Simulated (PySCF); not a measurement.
Computed with M06-2X/def2-TZVP // B3LYP-D3(BJ)/def2-TZVP in PySCF. Gas-phase values, no solvent. One relaxed conformer stands for a flexible species; it need not be the lowest. Delta-SCF ions had no search for a lower state. 

Reference species (SMILES): `C=O` (neutral, multiplicity 1).

```json
{
 "vertical ionisation energy (Delta-SCF)": "10.97 eV",
 "HOMO": "-9.47 eV",
 "HOMO–LUMO gap": "9.38 eV",
 "LUMO": "-0.09 eV"
}
```

After one change: the vertical ionisation energy (Delta-SCF) rises by 0.10 eV; the HOMO decreases by 0.51 eV; the HOMO–LUMO gap rises by 0.04 eV; the LUMO drops by 0.47 eV.

Q: Name the change that produced these shifts. The new species is one of these.
A. `O=CB(O)O`
B. `NC(=O)C=O` (O–C–C–O torsion 180°)
C. `N#CCC=O`
D. `CC#CC=O`

A: C, `N#CCC=O`
